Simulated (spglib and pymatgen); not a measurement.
# Eu₂(CuNi)₅ in Pmmm

Space group Pmmm (No. 47); a = 3.938 Å, b = 5.003 Å, c = 8.701 Å, α = 90.00°, β = 90.00°, γ = 90.00°

```
atom  site  symmetry       x       y       z
----  ----  --------  ------  ------  ------
Eu      1e       mmm  0.0000  0.5000  0.0000
Eu      1c       mmm  0.0000  0.0000  0.5000
Cu      2r       mm2  0.0000  0.5000  0.3335
Cu      2q       mm2  0.0000  0.0000  0.1721
Cu      1b       mmm  0.5000  0.0000  0.0000
Ni      1h       mmm  0.5000  0.5000  0.5000
Ni      4v       m..  0.5000  0.2496  0.2527
```

Question: How many optical modes are there at Γ, of which symmetry, and which show in IR and Raman spectra?

Answer: Point group mmm, 12 atoms in the primitive cell, 36 modes. Γ = 4Ag + B1g + 3B2g + 4B3g + Au + 8B1u + 8B2u + 7B3u. Acoustic: B1u + B2u + B3u. IR active: 7B1u + 7B2u + 6B3u. Raman active: 4Ag + B1g + 3B2g + 4B3g. Silent: Au. (Labels as in phonopy's character tables, standard setting.)

Structure: Materials Project mp-1225966, relaxed with DFT. Worked out with spglib and pymatgen to 0.01 Å.
